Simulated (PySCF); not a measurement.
C3H4O2, SMILES O=C/C=C\O.

Geometry optimised at ωB97X-D3(BJ)/def2-SVP. One conformer was computed; it need not be the lowest.

All values below come from PBE0/def2-TZVP (PySCF).

Symmetry labels are those of the subgroup Cs that the program uses (full group Cs).

Q: List the valence orbital energies around the gap with their symmetry. (An estimate is asked for; the answer gives what the named calculation found.)

A: 
```tsv
orbital	symmetry	energy (eV)
HOMO−7	A'	-13.68
HOMO−6	A'	-12.87
HOMO−5	A'	-12.41
HOMO−4	A"	-12.34
HOMO−3	A"	-11.10
HOMO−2	A'	-10.93
HOMO−1	A'	-7.80
HOMO	A"	-7.44
LUMO	A"	-1.76
LUMO+1	A'	1.56
LUMO+2	A"	1.75
LUMO+3	A'	2.38
```
